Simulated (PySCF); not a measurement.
Gas-phase reaction: 2 C2H5F ⇌ CH3CHF2 + C2H6

Method: PySCF energies plus ideal-gas RRHO corrections (1 bar). † marks an energy on the PBE0/def2-TZVP geometry and frequencies; other levels use their own. MP2 and CCSD(T) freeze the core. All species are closed-shell singlets. MP2 isn't extrapolated to the basis-set limit. CCSD(T) isn't extrapolated to the basis-set limit.

MP2/def2-SVP† gives ΔH°(298 K) = -56 kJ.

### Question
What do PBE/def2-TZVP†, CCSD(T)/def2-SVP†, PBE/def2-SVP give?

### Answer
PBE/def2-TZVP†: -44 kJ; CCSD(T)/def2-SVP†: -53 kJ; PBE/def2-SVP: -54 kJ. For scale, ΔH°(298 K) is -56 kJ at this level, -45 kJ at ωB97M-V/def2-TZVP†, and runs from -56 to -14 kJ over the 20 levels computed.
